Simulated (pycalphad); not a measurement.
CALPHAD calculation (pycalphad, COST 507 light-alloy database (1999)), 1 atm. These are 1990s assessments: newer ones move some temperatures and phases. Kinetics are ignored, which matters at the lower temperatures.

# Al-1.23Cr (at.%): equilibrium cooling sequence

```
T (K)         phases above      phases below
--------  ----------------  ----------------
1064.0              liquid  AL11CR2 + liquid
1044 ± 1  AL11CR2 + liquid  AL13CR2 + liquid
934.8     AL13CR2 + liquid     AL13CR2 + fcc
```

Changes were sought between steps of 40 K, so a narrower field can be missed.

Database names, with the compositions (at.%) that they take in these runs: AL11CR2: Al 85 Cr 15; AL13CR2: Al 87 Cr 13.
